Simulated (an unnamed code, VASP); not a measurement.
## Cross-check of SbTeCl (1T-SbTeCl monolayer) between VASP and the unnamed code

Aim: how closely do two programs agree when they are given the same cell, functional and k mesh? Of the first pair: The structure shown is the start of the unnamed-code relaxation below; VASP solves that cell, so the two are compared at the walk's first step.

Main program and level: unnamed code; plane waves, with VASP 6.6.1 beside it; RPBE with D3(BJ).

**1. The structure**

The cell holds 3 atoms: 1 Cl, 1 Sb and 1 Te. Cell: a = 4.120 Å, b = 4.120 Å, c = 29.558 Å, α = 90.0°, β = 90.0°, γ = 120.0°. Vacuum lies along c. The height across the vacuum is the one that the program set for its solve, not the one typed.

Coordinates:

```cif
data_structure
_symmetry_space_group_name_H-M 'P 1'
_symmetry_Int_Tables_number 1
_cell_length_a 4.1200
_cell_length_b 4.1200
_cell_length_c 29.5579
_cell_angle_alpha 90.000
_cell_angle_beta 90.000
_cell_angle_gamma 120.000
_cell_volume 434.51
loop_
_atom_site_label
_atom_site_type_symbol
_atom_site_fract_x
_atom_site_fract_y
_atom_site_fract_z
_atom_site_occupancy
Cl1 Cl 0.66667 0.33333 0.30449 1
Sb2 Sb 0.00000 0.00000 0.34463 1
Te3 Te 0.33333 0.66667 0.40189 1
```

**2. The unnamed code: relaxation, RPBE with D3(BJ)**

The unnamed code runs on its default PAW (the set named soft_2) files.

The two programs are compared at the cell with which this relaxation starts, whose forces are those of its first step.

The input, input.yaml:

```yaml
crystal:
  lattice:
    - [4.12, 0.0, 0.0]
    - [-2.06, 3.5680246636, 0.0]
    - [0.0, 0.0, 20.8789352372]
  atoms:
    - { symbol: Cl, position: [0.6666666667, 0.3333333333, 0.4310564642] }
    - { symbol: Sb, position: [0.0, 0.0, 0.4878900142] }
    - { symbol: Te, position: [0.3333333333, 0.6666666667, 0.5689435358] }
  periodic: [true, true, false]
kpoints:
  mp_grid: { grid: [12, 12, 1] }
hamiltonian:
  xc: rpbe
  dispersion: d3bj
scf:
  occupations: { method: fermi_dirac, width: 0.05 }
  convergence: { dr2_threshold: 1.0e-09 }
relax:
  f_tol: 0.004
  max_steps: 90
  cell: {}
output:
  write_potential: true
  write_density: true
  volumetric_format: npy
```

Launch:

```
$ dft run input.yaml --threads 4 --pin off --max-ram 6144MiB --backend cpu --events-out ev --progress --plain --runs-dir out
```

Numbers of over 12 decimals in the logs are rounded to 6 here.

What it wrote:

```text
Warning: crystal.periodic: the lattice vector that does not repeat stood 0.000° off the slab's normal, 20.879 Å along it as the deck builds it. The run solves the slab on a vector along the normal, 29.558 Å long, with every atom where it was (on the deck's vector they left 18.00 Å outside them, and the widest stretch free of ions among them is 1.69 Å). A fractional position that the run reports is one of the run's ce [...]
Warning: relax.cell: scf.convergence.dr2_threshold = 1e-9 eV is looser than the 1.80867833312e-10 eV advised for a relaxation that steers and ends on the stress (1e-10 eV for each atom of the cell: 3, times the square of relax.cell.stress_2d_tol = 0.05 N/m over 12.9 Å (the atoms' height at the walk's start and 5 Å past either face), 3.882e-2 GPa, over a crystal's default 0.05). What an SCF threshold leaves in a stress goes as its square root, and in the free energy as the threshold itself, and one threshold admits the most on a small cell: [figures from the program's tests cut] Set scf.convergence.dr2_threshold to 1.80867833312e-10 eV or tighter. [rest of the remark cut]
crystal.periodic: the lattice vector that does not repeat stood 0.000° off the slab's normal, 20.879 Å along it as the deck builds it. The run solves the slab on a vector along the normal, 29.558 Å long, with every atom where it was (on the deck's vector they left 18.00 Å outside them, and the widest stretch free of ions among them is 1.69 Å). A fractional position that the run reports is one of the run's cell, which [...]
Engine: dft, aarch64-unknown-linux-gnu
Pseudopotentials: kind: paw
Pseudopotential: Cl, paw, valence charge 7, recommended cutoff 420 eV (normal), Cl.paw
Pseudopotential: Sb, paw, valence charge 15, recommended cutoff 420 eV (normal), Sb.paw
Pseudopotential: Te, paw, valence charge 16, recommended cutoff 420 eV (normal), Te.paw
Functional definition: RPBE
  parameter kappa = 0.804
  parameter beta = 0.066725
  exchange = rpbe_x(kappa = kappa, mu = beta*pi^2/3)
  correlation = pbe_c(beta = beta)
Crystal: 3 atoms, lattice volume = 434.508 Å³
Basis set: ecut = 420 eV, 8391 PW (Γ), exchange–correlation on 60×60×400 points (8 copies of the dense FFT grid, shifted against one another)
Bands: 23, of which v1, the nominal top of the filled ones, is band 19 counted from 1 (18 counted from 0)
Symmetry: 6 space group operations
[...]
SCF iter   4: F=—  HF=-14570.613914 eV  |F-HF|=—  |Δ(HF+E_count)|=   4.03e-4  Δρ=2.74e-4  dr2=1.76e-4  ethr=1.05e-5  ⟨swp⟩=1.5  Hψ=514  notcnv=0
SCF iter   5: F=—  HF=-14570.613938 eV  |F-HF|=—  |Δ(HF+E_count)|=   2.33e-5  Δρ=9.40e-5  dr2=5.40e-5  ethr=4.64e-7  ⟨swp⟩=3.3  Hψ=884  notcnv=0
SCF iter   6: F=—  HF=-14570.613918 eV  |F-HF|=—  |Δ(HF+E_count)|=   1.96e-5  Δρ=5.64e-5  dr2=2.73e-5  ethr=1.42e-7  ⟨swp⟩=3.1  Hψ=910  notcnv=0
SCF iter   7: F=—  HF=-14570.613910 eV  |F-HF|=—  |Δ(HF+E_count)|=   8.54e-6  Δρ=2.45e-5  dr2=6.12e-6  ethr=7.18e-8  ⟨swp⟩=2.9  Hψ=871  notcnv=0
SCF iter   8: F=—  HF=-14570.613907 eV  |F-HF|=—  |Δ(HF+E_count)|=   2.39e-6  Δρ=5.10e-6  dr2=2.57e-7  ethr=1.61e-8  ⟨swp⟩=2.7  Hψ=689  notcnv=0
SCF iter   9: F=—  HF=-14570.613887 eV  |F-HF|=—  |Δ(HF+E_count)|=   2.06e-5  Δρ=1.92e-6  dr2=3.87e-8  ethr=6.77e-10  ⟨swp⟩=3.2  Hψ=906  notcnv=0
SCF iter  10: F=-14570.613887 eV  HF=-14570.613887 eV  |F-HF|=2.15e-10  |Δ(HF+E_count)|=   1.04e-8  Δρ=2.46e-7  dr2=2.71e-10  ethr=2.63e-12  ⟨swp⟩=11.5  Hψ=4015  notcnv=0
SCF 6 converged in 10 iterations: F = -14570.613887 eV  dr2 = 2.71e-10
relax step   6: F+E_penalty+E_count = -14570.61388663 eV  Δ(F+E_penalty+E_count) = -4.059e-3 eV  max|allowed force component| = 3.894e-2 eV/Å  Δτ_max = 0.0411 Å  P = -0.007 N/m  Ω = 369.456 Å³  energy of the carried Pulay correction = +2.111e-3 eV  fix = [c, alpha, beta]  reactions: c -0.000 N/m  (10 SCF iters, accepted)
[...]
relax step   7: F+E_penalty+E_count = -14570.61401971 eV  Δ(F+E_penalty+E_count) = -1.331e-4 eV  max|allowed force component| = 3.503e-3 eV/Å  Δτ_max = 0.0070 Å  P = +0.010 N/m  Ω = 370.299 Å³  energy of the carried Pulay correction = +2.082e-3 eV  fix = [c, alpha, beta]  reactions: c +0.000 N/m  (7 SCF iters, accepted)
[...]
relax step   8: F+E_penalty+E_count = -14570.61227804 eV  Δ(F+E_penalty+E_count) = +1.742e-3 eV  max|allowed force component| = 3.897e-3 eV/Å  Δτ_max = 0.0000 Å  P = +0.003 N/m  Ω = 370.299 Å³  fix = [c, alpha, beta]  reactions: c +0.000 N/m  stress off target by 3.14e-3 N/m on what of the cell is left free  SCF on the basis re-selected at this cell (its energy is not comparable with the rows above)  (7 SCF iters)
basis re-selected at this cell: Δ(F+E_penalty+E_count) = +1.742e-3 eV, ΔP = -0.007 N/m vs the last step (what re-selecting the basis moved, of the pressure what is left beyond the Pulay correction that the steps carried, after the strain that the cell walked since its last selection, with what the two solves' SCF thresholds leave and, on support functions, any second-order correction that the steps lacked; it is no measure of the basis error at this ecutwfc). The dense FFT grid was sized anew with the basis: this SCF ran on 27×27×200 points, the steps before it on 30×30×200, so part of this shift can come from that change (see relax.cell in the input reference). [rest of the remark cut]
SCF converged after 7 iterations
Free energy (F): -14570.612278 eV
Harris-Foulkes:  -14570.612278 eV  (|F-HF|=6.91e-11)
Internal energy: -14570.612278 eV  (E = F + TS)
E sigma→0 (E₀):  -14570.612278 eV
Fermi energy:    -4.355643 eV
--- Per-component energies (eV) ---
  E_band       = -963.540415
  E_kinetic    = 551.656608
  E_local      = -63340.382709  (includes V_loc(G=0)·N_el)
  E_nonlocal   = 77.734020
  E_hartree    = 31468.876359
  E_xc         = -372.446087
  E_vxc        = -324.478456  (∫ρ·V_xc dr)
  E_paw        = -9915.732636  (= ΣΔE_a)
  E_vpaw       = -865.821840  (= ΣTr[D̂ρ^β])
  E_aug_tail   = -0.000087  (compensation charges beyond the density's cutoff)
  E_ewald      = 26964.290037
  E_disp       = -4.517051  (pairwise vdW)
  E_core_change = -0.090732  (= ΣΔE_core)
  E_smearing   = -0.000000  (= −TS)
  E_closure    = 0.000000  (closes the sum)
  Σ components = -14570.612278   (vs F -14570.612278, Δ=0.00e0)
--- Forces (eV/Å), atoms counted from 1 ---
  atom   1  Cl    -0.00000000    -0.00000000    -0.00139637
  atom   2  Sb    -0.00000000     0.00000000    -0.00249945
  atom   3  Te    -0.00000000     0.00000000     0.00389758
  max |Σ_I F_I| component: 1.76e-6 eV/Å
--- 2D stress c σ (N/m, compression-positive) ---
        0.003137       0.000000       0.000000
        0.000000       0.003137      -0.000000
        0.000000      -0.000000       0.000000
  P = ½ c Tr σ = 0.0031 N/m
--- Band table (eV; the first three rows and the last of 19) ---
  k-point 0: bands = [... 15 lower, -8.0092, -5.8795, -5.5837, -5.5837, -3.0333, -2.6324, -2.6324, -1.2309]
  k-point 1: bands = [... 15 lower, -8.0734, -6.4299, -5.7298, -5.5482, -2.9192, -2.4804 (-2.4804°), -2.4029, -1.0866]
  k-point 2: bands = [... 15 lower, -8.2449, -7.4355, -6.0517, -5.4454, -3.2653, -2.1868 (-2.1868°), -1.7242, -0.7586]
  k-point 18: bands = [... 15 lower, -9.9785, -8.1138, -7.5428, -6.2117, -3.2485, -1.8620, -1.5430, 2.3698]
  ° read free of the cell's end (the report's vacuum.weakly_bound_levels)
--- Relaxed structure (7 steps of the walk, 7 accepted, 1 SCFs on fresh bases) ---
  F+E_penalty+E_count = -14570.61227804 eV   max|allowed force component| = 3.897e-3 eV/Å   (the final SCF, on the basis selected at the relaxed cell)
  cell:  # Å, volume = 370.2992 Å³
    - [3.803422, 0.0, 0]
    - [-1.901711, 3.293860, 0]
    - [0, 0, 29.557870]
  atoms:
    - { symbol: Cl, position: [0.666667, 0.333333, 0.291864] }
    - { symbol: Sb, position: [4.937712181696534e-18, 0, 0.349283] }
    - { symbol: Te, position: [0.333333, 0.666667, 0.409861] }
```

The job ended after 40 s (4 threads of Arm Neoverse V2, shared host).

In the SCF lines HF is the Harris–Foulkes energy and dr2 the Hartree energy of the density residual, in eV; the loop may stop once dr2 is under the threshold and the program's other checks hold. Hψ counts applications of the Hamiltonian.

**3. VASP: single point, RPBE with D3(BJ), start cell, pair 1**

The same cell, functional, mesh and smearing now go to VASP, with its own data sets.

Lines of VASP's logs that name or quote its potential files are left out.

The input, INCAR:

```
SYSTEM = SbTeCl
PREC = Accurate
ENCUT = 400
EDIFF = 1E-06
NELM = 120
ISMEAR = -1
SIGMA = 0.05
LREAL = .FALSE.
ALGO = Normal
GGA = RP
IVDW = 12
NBANDS = 15
LORBIT = 11
LWAVE = .FALSE.
LCHARG = .FALSE.
ISIF = 2
LDIPOL = .TRUE.
IDIPOL = 3
DIPOL = 0.5 0.5 0.35
LVHAR = .TRUE.
LASPH = .TRUE.
GGA_COMPAT = .FALSE.
EFERMI = MIDGAP
NELMDL = -8
```

The input, POSCAR:

```
SbTeCl
1.0
    4.1200000000      0.0000000000      0.0000000000
   -2.0600000000      3.5680250000      0.0000000000
    0.0000000000      0.0000000000     29.5578700000
Cl Sb Te
1 1 1
Direct
    0.6666667134      0.3333334268      0.3044874343
    0.0000000000      0.0000000000      0.3446332229
    0.3333332866      0.6666665732      0.4018873823
```

The input, KPOINTS:

```
Automatic mesh
0
Gamma
12 12 1
0 0 0
```

The projector-augmented-wave data sets are Cl, Sb and Te (PBE family, release 64).

Launch:

```
$ mpirun -np 1 vasp_std
```

What it wrote:

```text
[banner, memory and clock lines left out]
running    1 mpi-ranks, on    1 nodes
 distrk:  each k-point on    1 cores,    1 groups
 distr:  one band on    1 cores,    1 groups

 POSCAR found type information on POSCAR ClSbTe
 POSCAR found :  3 types and       3 ions
|                                                                             |
|               ----> ADVICE to this user running VASP <----                  |
|                                                                             |
|     You enforced a specific xc type in the INCAR file but a different       |
|     [... a line on the potential file left out ...]
|     I HOPE YOU KNOW WHAT YOU ARE DOING!                                     |
|                                                                             |

 LDA part: xc-table for (Slater+PW92), standard interpolation
 POSCAR, INCAR and KPOINTS ok, starting setup
 FFT: planning ... GRIDC
 FFT: planning ... GRID_SOFT
 FFT: planning ... GRID
 WAVECAR not read
 entering main loop
       N       E                     dE             d eps       ncg     rms          rms(c)
DAV:   1     0.135990150561E+03    0.13599E+03   -0.44269E+03   570   0.646E+02
DAV:   2     0.111398273243E+02   -0.12485E+03   -0.11813E+03  1017   0.128E+02
DAV:   3    -0.872848042837E+01   -0.19868E+02   -0.19657E+02   738   0.674E+01
DAV:   4    -0.933235052038E+01   -0.60387E+00   -0.60304E+00   717   0.149E+01
DAV:   5    -0.934397306560E+01   -0.11623E-01   -0.11622E-01   853   0.230E+00
DAV:   6    -0.934427408808E+01   -0.30102E-03   -0.30102E-03   817   0.305E-01
DAV:   7    -0.934427635548E+01   -0.22674E-05   -0.22678E-05   888   0.265E-02
DAV:   8    -0.934427640010E+01   -0.44616E-07   -0.44345E-07   685   0.338E-03    0.848E+00
DAV:   9    -0.912392410784E+01    0.22035E+00   -0.41123E-01   703   0.409E+00    0.561E+00
DAV:  10    -0.913990964676E+01   -0.15986E-01   -0.26416E-01   703   0.317E+00    0.103E+00
DAV:  11    -0.912844791267E+01    0.11462E-01   -0.42247E-02   640   0.152E+00    0.646E-01
DAV:  12    -0.912948859420E+01   -0.10407E-02   -0.19066E-02   710   0.759E-01    0.235E-01
DAV:  13    -0.912950183249E+01   -0.13238E-04   -0.14903E-03   759   0.275E-01    0.777E-02
DAV:  14    -0.912956375059E+01   -0.61918E-04   -0.28381E-04   710   0.114E-01    0.359E-02
DAV:  15    -0.912960976874E+01   -0.46018E-04   -0.59439E-05   710   0.472E-02    0.150E-02
DAV:  16    -0.912964179794E+01   -0.32029E-04   -0.13129E-05   731   0.228E-02    0.834E-03
DAV:  17    -0.912966526146E+01   -0.23464E-04   -0.36666E-06   759   0.111E-02    0.363E-03
DAV:  18    -0.912968074757E+01   -0.15486E-04   -0.17765E-06   735   0.730E-03    0.245E-03
DAV:  19    -0.912969701350E+01   -0.16266E-04   -0.93573E-07   619   0.409E-03    0.166E-03
DAV:  20    -0.912970799207E+01   -0.10979E-04   -0.60614E-07   587   0.271E-03    0.212E-03
DAV:  21    -0.912971447017E+01   -0.64781E-05   -0.37625E-07   594   0.171E-03    0.116E-03
DAV:  22    -0.912971763079E+01   -0.31606E-05   -0.17000E-07   572   0.188E-03    0.412E-04
DAV:  23    -0.912971893573E+01   -0.13049E-05   -0.24239E-08   593   0.840E-04    0.241E-04
DAV:  24    -0.912971982429E+01   -0.88855E-06   -0.12377E-08   551   0.427E-04
   1 F= -.13157429E+02 E0= -.13157429E+02  d E =-.151117E-07
```

[end of part 1 of 2]

[Lines on the potential files, build, host, timing and source positions are cut from VASP's logs without a mark.]

[Logs are printed without paths, hosts, clocks, repeated set-up lines and the standing remarks that a program may print on its own settings, such as how far it seeks lower states.]

[Hosts, paths, dates, database ids (printed as entryN), source tags and the programs' standing remarks are cut or masked in the printed files.]

[VASP runs that did not converge can be left out without a line of their own.]
